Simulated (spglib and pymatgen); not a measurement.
A powder of K2PdCl4 is tetragonal.

Simulated powder pattern, Cu Kα, λ = 1.54184 Å (kinematic, ideal powder, no thermal factors, no anomalous dispersion; the 18 strongest lines at most, above 1 %, up to 2θ = 90°):

```
2θ (°)  I/Imax (%)
------  ----------
12.54          100
21.70           28
25.14           40
28.18           70
28.28           16
33.52           14
35.92           17
35.99           50
42.42           15
44.22           14
46.33           30
46.39           11
51.76           15
51.82           15
58.28           21
60.02          8.0
70.44           11
72.02          8.4
```

Problem. Assign Miller indices and find the cell.

Solution. Centring P, a = b = 7.0576 Å, c = 4.0964 Å, α = β = γ = 90.00°. Lines: 12.54° (100), 21.70° (001), 25.14° (101), 28.18° (111), 28.28° (210), 33.52° (201), 35.92° (211), 35.99° (220), 42.42° (221), 44.22° (002), 46.33° (311), 46.39° (320), 51.76° (321), 51.82° (400), 58.28° (222), 60.02° (331), 70.44° (402), 72.02° (511). The structure behind the pattern has space group P4/mmm (No. 123); the lines alone need not fix it.

Structure: Materials Project mp-22956, relaxed with DFT. Worked out with spglib and pymatgen to 0.01 Å.
